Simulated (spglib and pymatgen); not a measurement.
## Mg9Si5: a form to analyse

An unreduced description of a crystal follows.

```xyz
28
Lattice="-1.5945 16.8373 -4.2204 5.7097 1.5411 3.9909 5.8380 -4.0819 -0.3987" Properties=species:S:1:pos:R:3 pbc="T T T"
Mg     4.8113    12.0736    -2.8474
Mg     3.0831     6.6719     0.4259
Mg     5.8907     6.5402    -1.1129
Mg     8.6225    -2.4311     1.4985
Mg     2.6105    12.7720    -0.5655
Mg     8.3779    11.8963    -1.2570
Mg     1.4862     8.1108    -2.0068
Mg     4.3082     3.7135    -1.3219
Mg     7.1890     0.0801     2.7911
Mg     4.4331     4.1621     1.8908
Mg     5.6626    -1.6871     0.6512
Mg     7.3929     3.4181     2.7381
Mg     4.2652     8.9163    -2.8152
Mg     5.8666     1.6508     0.5982
Mg     3.0126     9.8781     0.1331
Mg     1.4432    13.3136    -3.5001
Mg     6.6498     6.4946     2.0163
Mg     5.5703    12.0280     0.2818
Si     6.6263     4.2661     0.2405
Si     3.2338    -0.6214     0.6040
Si     4.1120     0.8113    -1.2056
Si     6.1696    10.0005    -1.3204
Si     3.4907     6.2772    -2.4273
Si     5.1540     1.8640     3.2745
Si     5.2914     8.5677     0.4893
Si     2.2607    10.7500    -2.3947
Si     2.0636     3.9489     0.5135
Si     4.8347    14.3022    -1.0716
```

Problem. Determine the space group and list the independent atoms.

Solution. Hexagonal, point group 6/m, Pearson symbol hP28; the primitive cell holds 28 atoms. Sites, in one of the equivalent choices of origin:

Space group P6₃/m (No. 176); a = 7.135 Å, b = 7.135 Å, c = 12.294 Å, α = 90.00°, β = 90.00°, γ = 120.00°

```tsv
atom	site	symmetry	x	y	z
Mg	12i	1	0.4050	0.3223	0.0833
Mg	6h	m..	0.0724	0.3463	0.2500
Si	4e	3..	0.0000	0.0000	0.1004
Si	2d	-6..	0.6667	0.3333	0.2500
Si	4f	3..	0.3333	0.6667	0.0868
```

The structure is the DFT-relaxed one (GGA, GGA+U or r2SCAN) of Materials Project entry mp-542854. By spglib and pymatgen, symprec 0.01 Å.
